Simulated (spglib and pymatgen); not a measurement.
# SiO$_{2}$ in Ama2

Space group Ama2 (No. 40); a = 8.277 Å, b = 8.809 Å, c = 4.962 Å, α = β = γ = 90.00°

```tsv
atom	site	symmetry	x	y	z
Si	8c	1	0.0627	0.3358	0.0045
O	4a	..2	0.0000	0.0000	0.6034
O	8c	1	0.0433	0.2167	0.2486
O	4b	m..	0.7500	0.1562	0.4174
```

Task: Generate every atomic position in the conventional cell.

Result: 24 atoms, in fractional coordinates:

```json
[
 {"atom": "Si", "x": "0.0627", "y": "0.3358", "z": "0.0045"},
 {"atom": "Si", "x": "0.0627", "y": "0.8358", "z": "0.5045"},
 {"atom": "Si", "x": "0.4373", "y": "0.3358", "z": "0.0045"},
 {"atom": "Si", "x": "0.4373", "y": "0.8358", "z": "0.5045"},
 {"atom": "Si", "x": "0.5627", "y": "0.1642", "z": "0.5045"},
 {"atom": "Si", "x": "0.5627", "y": "0.6642", "z": "0.0045"},
 {"atom": "Si", "x": "0.9373", "y": "0.1642", "z": "0.5045"},
 {"atom": "Si", "x": "0.9373", "y": "0.6642", "z": "0.0045"},
 {"atom": "O", "x": "0.0000", "y": "0.0000", "z": "0.6034"},
 {"atom": "O", "x": "0.0000", "y": "0.5000", "z": "0.1034"},
 {"atom": "O", "x": "0.5000", "y": "0.0000", "z": "0.6034"},
 {"atom": "O", "x": "0.5000", "y": "0.5000", "z": "0.1034"},
 {"atom": "O", "x": "0.0433", "y": "0.2167", "z": "0.2486"},
 {"atom": "O", "x": "0.0433", "y": "0.7167", "z": "0.7486"},
 {"atom": "O", "x": "0.4567", "y": "0.2167", "z": "0.2486"},
 {"atom": "O", "x": "0.4567", "y": "0.7167", "z": "0.7486"},
 {"atom": "O", "x": "0.5433", "y": "0.2833", "z": "0.7486"},
 {"atom": "O", "x": "0.5433", "y": "0.7833", "z": "0.2486"},
 {"atom": "O", "x": "0.9567", "y": "0.2833", "z": "0.7486"},
 {"atom": "O", "x": "0.9567", "y": "0.7833", "z": "0.2486"},
 {"atom": "O", "x": "0.2500", "y": "0.3438", "z": "0.9174"},
 {"atom": "O", "x": "0.2500", "y": "0.8438", "z": "0.4174"},
 {"atom": "O", "x": "0.7500", "y": "0.1562", "z": "0.4174"},
 {"atom": "O", "x": "0.7500", "y": "0.6562", "z": "0.9174"}
]
```

The structure is the DFT-relaxed one (GGA, GGA+U or r2SCAN) of Materials Project entry mp-554573. Analysis: spglib and pymatgen, 0.01 Å.
